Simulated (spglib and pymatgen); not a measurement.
Space group Pnma (No. 62); a = 5.3576 Å, b = 4.1659 Å, c = 7.7500 Å, α = β = γ = 90.00°

```json
[
 {"atom": "Zn", "site": "4c", "symmetry": ".m.", "x": "0.1864", "y": "0.7500", "z": "0.4009"},
 {"atom": "Pd", "site": "4c", "symmetry": ".m.", "x": "0.1733", "y": "0.7500", "z": "0.0695"},
 {"atom": "Pd", "site": "4c", "symmetry": ".m.", "x": "0.4621", "y": "0.2500", "z": "0.2237"}
]
```

Generate every atomic position in the conventional cell.

12 atoms, in fractional coordinates:

| atom | x | y | z |
|---|---|---|---|
| Zn | 0.1864 | 0.7500 | 0.4009 |
| Zn | 0.3136 | 0.2500 | 0.9009 |
| Zn | 0.6864 | 0.7500 | 0.0991 |
| Zn | 0.8136 | 0.2500 | 0.5991 |
| Pd | 0.1733 | 0.7500 | 0.0695 |
| Pd | 0.3267 | 0.2500 | 0.5695 |
| Pd | 0.6733 | 0.7500 | 0.4305 |
| Pd | 0.8267 | 0.2500 | 0.9305 |
| Pd | 0.0379 | 0.7500 | 0.7237 |
| Pd | 0.4621 | 0.2500 | 0.2237 |
| Pd | 0.5379 | 0.7500 | 0.7763 |
| Pd | 0.9621 | 0.2500 | 0.2763 |

Coordinates from mp-1103252 of the Materials Project (computed, not measured). (spglib and pymatgen; tolerance 0.01 Å.)
